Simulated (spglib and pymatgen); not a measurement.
RbIn(WO4)2: one structure

Space group P-3m1 (No. 164); a = b = 5.979 Å, c = 7.907 Å, α = β = 90.00°, γ = 120.00°

| atom | site | symmetry | x | y | z |
|---|---|---|---|---|---|
| Rb | 1b | -3m. | 0.0000 | 0.0000 | 0.5000 |
| In | 1a | -3m. | 0.0000 | 0.0000 | 0.0000 |
| W | 2d | 3m. | 0.3333 | 0.6667 | 0.2357 |
| O | 6i | .m. | 0.1654 | 0.3308 | 0.1654 |
| O | 2d | 3m. | 0.3333 | 0.6667 | 0.4603 |

Question: With the formal charges Rb +1, In +3, W +6, O -2, give the electrostatic site potentials and the Ewald energy per formula unit.

Answer: Ewald energy -610.23 eV per RbIn(WO4)2 (-58879 kJ/mol). Potentials: Rb (1b) -11.02 V, In (1a) -34.49 V, W (2d) -56.85 V, O (6i) 27.06 V, O (2d) 24.78 V (zero of potential: the cell average). This is the point-charge term alone, without repulsion, polarisation or covalency.

The structure is the DFT-relaxed one (GGA, GGA+U or r2SCAN) of Materials Project entry mp-504667. (spglib and pymatgen; tolerance 0.01 Å.)
